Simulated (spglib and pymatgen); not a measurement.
# CdHg$_{2}$SO$_{6}$ in P-1

Space group P-1 (No. 2); a = 6.885 Å, b = 7.375 Å, c = 7.576 Å, α = 73.03°, β = 66.89°, γ = 63.58°

```csv
atom,site,symmetry,x,y,z
Cd,2i,1,0.3309,0.1298,0.2244
Hg,2i,1,0.1575,0.3597,0.7831
Hg,2i,1,0.3408,0.6365,0.2176
S,2i,1,0.7924,0.1356,0.3051
O,2i,1,0.0306,0.1113,0.1776
O,2i,1,0.5487,0.8016,0.1362
O,2i,1,0.6586,0.1749,0.1728
O,2i,1,0.2041,0.0608,0.5617
O,2i,1,0.1495,0.4687,0.2669
O,2i,1,0.6900,0.3093,0.4152
```

Problem. Decompose the zone-centre vibrations into irreducible representations and say which are IR or Raman active.

Solution. Point group -1, 20 atoms in the primitive cell, 60 modes. Γ = 30Ag + 30Au. Acoustic: 3Au. IR active: 27Au. Raman active: 30Ag. Silent: none. (Labels as in phonopy's character tables, standard setting.)

Coordinates from mp-560904 of the Materials Project (computed, not measured). Worked out with spglib and pymatgen to 0.01 Å.
